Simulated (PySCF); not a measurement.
Computed IR spectrum (relative IR intensity) of a molecule C₃H₁₀N₂Si. Coordinates come from a B3LYP-D3(BJ)/def2-SVP optimisation. Other conformers were not sampled. Method: B3LYP-D3(BJ)/def2-SVP run with PySCF. Frequencies are harmonic and unscaled.

Lines under 2 % of the strongest are left out, and lines within 2 cm⁻¹ are merged.

ν (cm⁻¹): 263 (m), 274 (w), 328 (vw), 473 (vw), 528 (w), 615 (w), 737 (w), 821 (m), 843 (m), 896 (vw), 928 (vs), 951 (m), 956 (m), 988 (vw), 1051 (w), 1091 (vw), 1167 (vw), 1299 (vw), 1350 (vw), 1418 (w), 1444 (w), 1636 (w), 1771 (m), 2213 (s), 2225 (m), 2238 (m), 2950 (m), 2980 (m), 3035 (w), 3055 (w) (against the strongest line: vs over 80 %, s over 45 %, m over 15 %, w over 4 %, vw less)

Problem. Identify the compound among the candidates.
(A) C/N=C\[SiH2]NC
(B) NC/C=N/C[SiH3]
(C) CNC/C=N\[SiH3]
(D) C/C=C/[SiH](N)N

Solution. B, NC/C=N/C[SiH3]
